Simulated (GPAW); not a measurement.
**GPAW on LaF3 (Fm-3m, 4 atoms in the cell)**

A self-consistent loop that failed, and attempts to fix it. Method: DFT LDA (Perdew-Wang 92), plane waves, GPAW PAW datasets LDA (gpaw-data 1.0.1).

Input:

```python
from ase import Atoms
from ase.units import GPa
from gpaw import GPAW

atoms = Atoms(['La', 'F', 'F', 'F'],
              cell=[[0.000000, 2.931640, 2.931640],
                    [2.931640, 0.000000, 2.931640],
                    [2.931640, 2.931640, 0.000000]],
              scaled_positions=[[0.000000, 0.000000, 0.000000],
                                [0.500000, 0.500000, 0.500000],
                                [0.250000, 0.250000, 0.250000],
                                [0.750000, 0.750000, 0.750000]],
              pbc=True)

calc = GPAW(mode={'name': 'pw', 'ecut': 900},
            xc='LDA',
            kpts={'size': (8, 8, 8), 'gamma': True},
            occupations={'name': 'fixed-uniform'},
            nbands=-4,
            convergence={'forces': 0.001, 'bands': -2},
            symmetry={'symmorphic': False, 'tolerance': 0.0005},
            maxiter=120)

atoms.calc = calc

energy = atoms.get_potential_energy()
print('Energy (eV):', round(energy, 6))
forces = atoms.get_forces()
print('Forces (eV/Ang):')
print(forces.round(5))
stress = atoms.get_stress()
print('Stress (GPa, Voigt):', (stress / GPa).round(4))
```

The program printed (abridged):

```
     iter     time        total  log10-change:
                         energy   eigst   dens  force
iter:   1 --:--:--   -30.060540   +0.48
iter:   2 --:--:--   -29.735550   -0.11  -1.15
iter:   3 --:--:--   -28.762268   +0.18  -1.20
iter:   4 --:--:--   -28.880418   +0.21  -1.44
iter:   5 --:--:--   -28.797981   -0.36  -1.60
   [... 5 lines left out ...]
iter:  11 --:--:--   -28.789310   -0.87  -2.13
iter:  12 --:--:--   -28.829907   -1.09  -2.48
iter:  13 --:--:--   -28.787381   -1.38  -2.12
iter:  14 --:--:--   -28.789155   -1.70  -2.75
iter:  15 --:--:--   -28.789799c  -2.41  -3.00
iter:  16 --:--:--   -28.789293c  -2.31  -2.90
iter:  17 --:--:--   -28.788945c  -3.12  -3.24
iter:  18 --:--:--   -28.788968c  -3.33  -3.44
   [... lines left out ...]
iter: 118 --:--:--   -28.788981c  -5.44  -9.84c
iter: 119 --:--:--   -28.788981c  -5.43  -9.63c
iter: 120 --:--:--   -28.788981c  -5.48  -9.91c

Did not converge!

Here are some tips:

1) Make sure the geometry and spin-state is physically sound.
2) Use less aggressive density mixing.
3) Solve the eigenvalue problem more accurately at each scf-step.
4) Use a smoother distribution function for the occupation numbers.
5) Try adding more empty states.
6) Use enough k-points.
7) Don't let your structure optimization algorithm take too large steps.
8) Solve the Poisson equation more accurately.
9) Better initial guess for the wave functions.

See details here:

    https://gpaw.readthedocs.io/documentation/convergence.html
Traceback (most recent call last):
   [... frames left out ...]
gpaw.KohnShamConvergenceError: Did not converge!  See text output for help.
```

Which changes of the SCF settings fix it?

This is not unique; one that fits is Convergence came with: eigensolver: default → {name: davidson, niter: 5}.

| change | ending | iterations | energy (eV/atom) | net moment (μB/atom) |
|---|---|---|---|---|
| mixer.beta: default → 0.2 | not converged | 120 | – | – |
| mixer.beta: default → 0.05; mixer.weight: default → 10 | not converged | 120 | – | – |
| eigensolver: default → {name: davidson, niter: 5} | converged | 86 | -7.1972 | – |
| mixer.backend: default → fft | not converged | 120 | – | – |
| occupations.name: fixed-uniform → fermi-dirac; occupations.width: default → 0.2 eV | not converged | 120 | – | – |

The starting cell comes from a database of computed structures (which also holds hypothetical and non-ambient phases and stackings), without a prior relaxation at this level.
